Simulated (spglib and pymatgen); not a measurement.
Total pair distribution g(r) of the ideal crystal, all pairs weighted alike, broadened by a Gaussian of σ = 0.08 Å:

```
r (Å) | g(r)
      2.1 |  0.00
      2.2 |  0.05
      2.3 | #### 0.94
      2.4 | ################ 3.42
      2.5 | ############ 2.62
      2.6 | ## 0.42
      2.7 |  0.01
      2.8 |  0.00
      2.9 |  0.00
      3.0 |  0.00
      3.1 |  0.00
      3.2 |  0.07
      3.3 | ####### 1.46
      3.4 | ############################## 6.38
      3.5 | ########################### 5.84
      3.6 | ##### 1.12
      3.7 |  0.05
      3.8 |  0.00
      3.9 |  0.00
      4.0 |  0.04
      4.1 | ### 0.54
      4.2 | ######## 1.60
      4.3 | ##### 1.00
      4.4 | # 0.13
      4.5 |  0.00
      4.6 |  0.01
      4.7 | # 0.22
      4.8 | ####### 1.52
      4.9 | ########## 2.20
      5.0 | ### 0.67
      5.1 |  0.04
      5.2 |  0.02
      5.3 | ## 0.52
      5.4 | ############ 2.46
      5.5 | ########### 2.44
      5.6 | ## 0.51
      5.7 |  0.04
      5.8 | ## 0.52
      5.9 | ################ 3.38
      6.0 | ###################### 4.62
```

Pick the candidate that matches the pair distribution.
A. GdInCu4, F-43m (No. 216), a = b = c = 7.2054 Å, α = β = γ = 90.00°
B. La3InN, Pm-3m (No. 221), a = b = c = 5.1378 Å, α = β = γ = 90.00°
C. Gd3InN, Pm-3m (No. 221), a = b = c = 4.8763 Å, α = β = γ = 90.00°
D. GdZnIn, P6₃/mmc (No. 194), a = b = 4.6930 Å, c = 7.2086 Å, α = β = 90.00°, γ = 120.00°

C, Gd3InN, Pm-3m (No. 221), a = b = c = 4.8763 Å, α = β = γ = 90.00°

Other candidates: GdZnIn, DFT-relaxed, Materials Project mp-1018711; La3InN, DFT-relaxed, Materials Project mp-20999; GdInCu4, DFT-relaxed, Materials Project mp-1077293.

Coordinates from mp-637378 of the Materials Project (computed, not measured). Analysis: spglib and pymatgen, 0.01 Å.
